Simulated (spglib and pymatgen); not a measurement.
La₇Pt₃: a form to analyse

Space group P6₃mc (No. 186); a = 10.343 Å, b = 10.343 Å, c = 6.622 Å, α = 90.00°, β = 90.00°, γ = 120.00°

| atom | site | symmetry | x | y | z |
|---|---|---|---|---|---|
| La | 2b | 3m. | 0.6667 | 0.3333 | 0.4648 |
| La | 6c | .m. | 0.2531 | 0.1265 | 0.2447 |
| La | 6c | .m. | 0.0728 | 0.5364 | 0.4360 |
| Pt | 6c | .m. | 0.1884 | 0.3768 | 0.1954 |

Task: Compute the powder pattern for Cu Kα radiation (λ = 1.54184 Å).

Result: Simulated powder pattern, Cu Kα, λ = 1.54184 Å (kinematic, ideal powder, no thermal factors, no anomalous dispersion; the 30 strongest lines at most, above 1 %, up to 2θ = 90°):

```
2θ (°)  d (Å)  I/Imax (%)         hkl
------  -----  ----------  ----------
16.65   5.325          47  (1 0 -1 1)
17.15   5.171          16  (1 1 -2 0)
23.99   3.710          20  (2 0 -2 1)
26.93   3.311          14      (0002)
28.75   3.106          51  (1 0 -1 2)
29.64   3.014         100  (2 1 -3 1)
29.93   2.986          34  (3 0 -3 0)
32.10   2.788          21  (1 1 -2 2)
32.91   2.722          95  (3 0 -3 1)
33.66   2.662          97  (2 0 -2 2)
34.69   2.586          94  (2 2 -4 0)
38.01   2.367          37  (2 1 -3 2)
38.71   2.326          19  (3 1 -4 1)
40.69   2.217          19  (3 0 -3 2)
42.62   2.121          20  (4 0 -4 1)
45.83   1.980          22  (2 0 -2 3)
46.26   1.963          38  (3 2 -5 1)
48.57   1.875          26  (4 1 -5 1)
51.49   1.775          42  (3 0 -3 3)
52.40   1.746          15  (3 2 -5 2)
52.95   1.729          26  (5 0 -5 1)
53.13   1.724          18  (3 3 -6 0)
55.51   1.656          15      (0004)
58.59   1.576          19  (5 0 -5 2)
63.58   1.463          16  (4 1 -5 3)
66.73   1.402          30  (5 2 -7 1)
67.14   1.394          22  (2 2 -4 4)
69.92   1.345          18  (4 3 -7 2)
78.32   1.221          14  (6 2 -8 1)
79.73   1.203          23  (5 2 -7 3)
```

Coordinates from mp-1189501 of the Materials Project (computed, not measured). By spglib and pymatgen, symprec 0.01 Å.
